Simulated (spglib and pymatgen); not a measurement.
The cell below is in an arbitrary setting: basis, origin, orientation and order of atoms are not standard.

```cif
data_Pt6Sb4
_chemical_formula_sum 'Pt6 Sb4'
_space_group_name_H-M_alt 'P 1'
_space_group_IT_number 1
_cell_length_a 6.54088
_cell_length_b 12.81784
_cell_length_c 6.94464
_cell_angle_alpha 116.246
_cell_angle_beta 61.905
_cell_angle_gamma 59.317
loop_
_space_group_symop_operation_xyz
  'x, y, z'
loop_
_atom_site_label
_atom_site_type_symbol
_atom_site_fract_x
_atom_site_fract_y
_atom_site_fract_z
_atom_site_occupancy
Pt1 Pt 0.28899 0.25677 0.62542 1
Pt2 Pt 0.76609 0.03569 0.62542 1
Pt3 Pt 0.52754 0.89623 0.12542 1
Pt4 Pt 0.54501 0.75677 0.62542 1
Pt5 Pt 0.51007 0.53569 0.62542 1
Pt6 Pt 0.52754 0.39623 0.12542 1
Sb1 Sb 0.42095 0.99188 0.62542 1
Sb2 Sb 0.94283 0.49188 0.62542 1
Sb3 Sb 0.63413 0.30058 0.62542 1
Sb4 Sb 0.11225 0.80058 0.62542 1
```

**Question.** Reduce this cell to its standard setting and name the space group.

**Answer.** Orthorhombic, point group mmm, Pearson symbol oI20; the primitive cell holds 10 atoms. Sites, in one of the equivalent choices of origin:

Space group Ibam (No. 72); a = 6.5409 Å, b = 11.0233 Å, c = 5.3493 Å, α = β = γ = 90.00°

| atom | site | symmetry | x | y | z |
|---|---|---|---|---|---|
| Sb | 8j | ..m | 0.2609 | 0.3457 | 0.0000 |
| Pt | 8j | ..m | 0.3720 | 0.1105 | 0.0000 |
| Pt | 4a | 222 | 0.0000 | 0.0000 | 0.2500 |

Coordinates from mp-15659 of the Materials Project (computed, not measured). (spglib and pymatgen; tolerance 0.01 Å.)
